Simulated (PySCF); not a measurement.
Gas-phase reaction: GaCl + 2 HCl → GaCl3 + H2

Method: PySCF energies plus ideal-gas RRHO corrections (1 bar). † marks an energy on the PBE0/def2-TZVP geometry and frequencies; other levels use their own. CCSD(T) freezes the core. 6-31G* has spherical d functions here. All species are closed-shell singlets. B3LYP is the form with VWN-RPA correlation. Ga: all electrons, no relativistic terms. CCSD(T) isn't extrapolated to the basis-set limit; its ΔH°(298 K) is -207.1 kJ in def2-SVP and -200.8 kJ in def2-TZVPP. The harmonic model lacks anharmonicity and excited electronic states, which grow with temperature; levels with a mode under 35 cm⁻¹ are left out.

ΔH° and ΔS° at 298 K: B3LYP/6-31G* -173 kJ, -157 J/K; BLYP/def2-TZVP† -146 kJ, -158 J/K; CCSD(T)/def2-SVP† -207 kJ, -158 J/K; M06-2X/def2-TZVP† -224 kJ, -158 J/K; PBE/def2-SVP -190 kJ, -156 J/K.

Task: With the heat capacities included, give log10 K (1 bar) at 800, 1200, 1600, 2000, 2500 K from B3LYP/6-31G*, BLYP/def2-TZVP†, CCSD(T)/def2-SVP†, M06-2X/def2-TZVP†, PBE/def2-SVP.

Result: 
```tsv
T (K)	B3LYP/6-31G*	BLYP/def2-TZVP†	CCSD(T)/def2-SVP†	M06-2X/def2-TZVP†	PBE/def2-SVP
800	3.4	1.5	5.5	6.6	4.5
1200	-0.2	-1.5	1.2	1.9	0.6
1600	-2.0	-2.9	-0.9	-0.3	-1.3
2000	-3.0	-3.7	-2.1	-1.7	-2.5
2500	-3.8	-4.4	-3.1	-2.8	-3.4
```
